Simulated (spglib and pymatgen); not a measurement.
Space group R-3m, hexagonal axes (No. 166); a = b = 5.496 Å, c = 13.831 Å, α = β = 90.00°, γ = 120.00°

```
atom  site  symmetry       x       y       z
----  ----  --------  ------  ------  ------
Tl      3a       -3m  0.0000  0.0000  0.0000
Tl      3b       -3m  0.0000  0.0000  0.5000
Ni      9e      .2/m  0.0000  0.5000  0.0000
S       6c        3m  0.0000  0.0000  0.2280
```

Expand the sites to the full conventional cell.

21 atoms, in fractional coordinates:

| atom | x | y | z |
|---|---|---|---|
| Tl | 0.0000 | 0.0000 | 0.0000 |
| Tl | 0.3333 | 0.6667 | 0.6667 |
| Tl | 0.6667 | 0.3333 | 0.3333 |
| Tl | 0.0000 | 0.0000 | 0.5000 |
| Tl | 0.3333 | 0.6667 | 0.1667 |
| Tl | 0.6667 | 0.3333 | 0.8333 |
| Ni | 0.0000 | 0.5000 | 0.0000 |
| Ni | 0.1667 | 0.3333 | 0.3333 |
| Ni | 0.1667 | 0.8333 | 0.3333 |
| Ni | 0.3333 | 0.1667 | 0.6667 |
| Ni | 0.5000 | 0.0000 | 0.0000 |
| Ni | 0.5000 | 0.5000 | 0.0000 |
| Ni | 0.6667 | 0.8333 | 0.3333 |
| Ni | 0.8333 | 0.1667 | 0.6667 |
| Ni | 0.8333 | 0.6667 | 0.6667 |
| S | 0.0000 | 0.0000 | 0.2280 |
| S | 0.0000 | 0.0000 | 0.7720 |
| S | 0.3333 | 0.6667 | 0.4387 |
| S | 0.3333 | 0.6667 | 0.8947 |
| S | 0.6667 | 0.3333 | 0.1053 |
| S | 0.6667 | 0.3333 | 0.5613 |

The structure is the DFT-relaxed one (GGA, GGA+U or r2SCAN) of Materials Project entry mp-554212. Analysis: spglib and pymatgen, 0.01 Å.
